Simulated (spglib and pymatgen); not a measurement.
**CeDyS3: a form to analyse**

Data:

```
CELL_PARAMETERS angstrom
      7.43523     0.00000     0.00000
      0.00000     4.01790     0.00000
      0.00000     0.00000    15.31969
ATOMIC_POSITIONS crystal
  Ce 0.86006 0.75000 0.79714
  Ce 0.13994 0.25000 0.20286
  Ce 0.63994 0.25000 0.29714
  Ce 0.36006 0.75000 0.70286
  Dy 0.23223 0.75000 0.45675
  Dy 0.76777 0.25000 0.54325
  Dy 0.26777 0.25000 0.95675
  Dy 0.73223 0.75000 0.04325
  S  0.87334 0.25000 0.93775
  S  0.12666 0.75000 0.06225
  S  0.62666 0.75000 0.43775
  S  0.37334 0.25000 0.56225
  S  0.65072 0.25000 0.71656
  S  0.34928 0.75000 0.28344
  S  0.84928 0.75000 0.21656
  S  0.15072 0.25000 0.78344
  S  0.98591 0.75000 0.60451
  S  0.01409 0.25000 0.39549
  S  0.51409 0.25000 0.10451
  S  0.48591 0.75000 0.89549
```

Task: Find the space group, the conventional cell and the occupied Wyckoff positions.

Result: Orthorhombic, point group mmm, Pearson symbol oP20; the primitive cell holds 20 atoms. Sites, in one of the equivalent choices of origin:

Space group Pnma (No. 62); a = 7.4352 Å, b = 4.0179 Å, c = 15.3197 Å, α = β = γ = 90.00°

```csv
atom,site,symmetry,x,y,z
Ce,4c,.m.,0.1399,0.2500,0.2029
Dy,4c,.m.,0.2322,0.7500,0.4568
S,4c,.m.,0.1267,0.7500,0.0623
S,4c,.m.,0.1507,0.2500,0.7834
S,4c,.m.,0.0141,0.2500,0.3955
```

Coordinates from mp-20775 of the Materials Project (computed, not measured). Analysis: spglib and pymatgen, 0.01 Å.
